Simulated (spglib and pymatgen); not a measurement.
A powder of Sc$_{5}$Ge$_{3}$ is hexagonal.

Simulated powder pattern, Ag Kα, λ = 0.560885 Å (kinematic, ideal powder, no thermal factors, no anomalous dispersion; the 18 strongest lines at most, above 1 %, up to 2θ = 30°):

| 2θ (°) | I/Imax (%) |
|---|---|
| 4.67 | 12 |
| 9.76 | 21 |
| 10.89 | 30 |
| 12.38 | 19 |
| 13.53 | 100 |
| 13.58 | 73 |
| 14.05 | 42 |
| 14.37 | 15 |
| 17.14 | 13 |
| 17.77 | 26 |
| 19.59 | 13 |
| 20.57 | 29 |
| 21.87 | 11 |
| 23.24 | 9.9 |
| 23.61 | 11 |
| 25.52 | 9.6 |
| 25.99 | 22 |
| 26.09 | 13 |

Question: Index the lines and give the lattice centring and cell parameters.

Answer: Centring P, a = b = 7.943 Å, c = 5.912 Å, α = β = 90.00°, γ = 120.00°. Lines: 4.67° (1 0 -1 0), 9.76° (1 1 -2 1), 10.89° (0002), 12.38° (2 1 -3 0), 13.53° (2 1 -3 1), 13.58° (1 1 -2 2), 14.05° (3 0 -3 0), 14.37° (2 0 -2 2), 17.14° (2 2 -4 1), 17.77° (3 1 -4 1), 19.59° (2 2 -4 2), 20.57° (2 1 -3 3), 21.87° (0004), 23.24° (3 2 -5 2), 23.61° (3 1 -4 3), 25.52° (4 2 -6 1), 25.99° (5 0 -5 2), 26.09° (3 0 -3 4). The structure behind the pattern has space group P6₃/mcm (No. 193); the lines alone need not fix it.

The structure is the DFT-relaxed one (GGA, GGA+U or r2SCAN) of Materials Project entry mp-17190. Analysis: spglib and pymatgen, 0.01 Å.
